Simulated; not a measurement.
Input for the program: R-PBE0/def2-TZVPP on CH3FOPb (SMILES C[O][Pb][F]), a point of a torsion scan. Elements past Kr take the def2 small-core potentials; no spin–orbit coupling.

Input for the program:
```yaml
crystal:
  periodic: [false, false, false]
  atoms:
    - {symbol: C, position_ang: [-0.96294778, -0.17310090, 0.22493331]}
    - {symbol: O, position_ang: [-0.32765680, 1.03666593, -0.02136319]}
    - {symbol: Pb, position_ang: [0.03393681, 2.65460184, -1.24247665]}
    - {symbol: F, position_ang: [-1.10070187, 2.39233765, -3.00922114]}
    - {symbol: H, position_ang: [-0.69357056, -0.91656445, -0.53337530]}
    - {symbol: H, position_ang: [-2.05168814, -0.05243854, 0.20813580]}
    - {symbol: H, position_ang: [-0.66404819, -0.54916300, 1.21065878]}
basis:
  gaussian:
    orbitals: def2-TZVPP
hamiltonian:
  xc: {name: PBE0}
scf: {lower_state_search: off}
```

Give the final energy of this run.

-407.7603 hartree.
